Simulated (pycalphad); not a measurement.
CALPHAD calculation (pycalphad, COST 507 light-alloy database (1999)), 1 atm. The database dates from 1999; later assessments differ in places, in temperatures and in the compounds included. Amounts are mole fractions of atoms.

### Question
Give the equilibrium state of Al-27.94Sn (wt.%) at 252 °C.

### Answer
FCC_A1, fraction 0.917, with 0.03 Sn wt.%; LIQUID, fraction 0.083, with 99.40 Sn wt.%.

### Question
Give the equilibrium state of Al-27.94Sn (wt.%) at 77 °C.

### Answer
FCC_A1, fraction 0.919, with <0.01 Sn wt.%; BCT_A5, fraction 0.081, with 99.98 Sn wt.%.

FCC_A1 is fcc; BCT_A5 is bct (Sn).
